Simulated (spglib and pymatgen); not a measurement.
A powder of AuCl is tetragonal.

Simulated powder pattern, Mo Kα, λ = 0.71073 Å (kinematic, ideal powder, no thermal factors, no anomalous dispersion; the 18 strongest lines at most, above 1 %, up to 2θ = 45°):

```csv
2θ (°),I/Imax (%)
7.56,100
14.04,69
15.14,98
15.37,15
16.74,26
18.39,13
18.94,13
19.43,37
21.92,21
23.76,20
24.97,11
25.38,27
25.75,17
28.30,36
30.56,13
31.02,14
39.44,13
42.79,11
```

Task: What lattice and cell parameters give these lines?

Result: Centring I, a = b = 6.904 Å, c = 8.641 Å, α = β = γ = 90.00°. Lines: 7.56° (101), 14.04° (211), 15.14° (202), 15.37° (103), 16.74° (220), 18.39° (301), 18.94° (004), 19.43° (213), 21.92° (321), 23.76° (400), 24.97° (411), 25.38° (224), 25.75° (323), 28.30° (422), 30.56° (404), 31.02° (206), 39.44° (426), 42.79° (624). The structure behind the pattern has space group I4₁/amd, origin choice 1 (No. 141); the lines alone need not fix it.

Coordinates from mp-32780 of the Materials Project (computed, not measured). (spglib and pymatgen; tolerance 0.01 Å.)
